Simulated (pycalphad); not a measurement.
All values are pycalphad results on the COST 507 light-alloy database (1999) (1 atm), not direct measurements. The data set is of 1999 and partly superseded.

Molar enthalpy of Al-44.83Sn-0.5672Zn (wt.%) in equilibrium (SER reference):

```csv
T (K),H (kJ/mol),phases
1100,36.13,liquid
1060,34.88,liquid
1020,33.64,liquid
980,32.39,liquid
940,31.14,liquid
900,29.90,liquid
860,22.39,fcc + liquid
820,17.85,fcc + liquid
780,15.86,fcc + liquid
740,14.22,fcc + liquid
700,12.75,fcc + liquid
660,11.38,fcc + liquid
620,10.10,fcc + liquid
580,8.86,fcc + liquid
540,7.68,fcc + liquid
500,6.03,fcc + liquid + bct (Sn)
460,4.27,fcc + bct (Sn)
420,3.19,fcc + bct (Sn)
380,2.13,fcc + bct (Sn)
```

Cooling from 900 K to 460 K, across the freezing range, releases 25.6 kJ/mol, or 618 J/g. The slope is 31 J/(mol K) in the liquid and 27 J/(mol K) just below the solidus, where it includes any heat of precipitation. Liquidus 875 K, solidus 499 K. Changes were sought between steps of 40 K, so a narrower field can be missed.
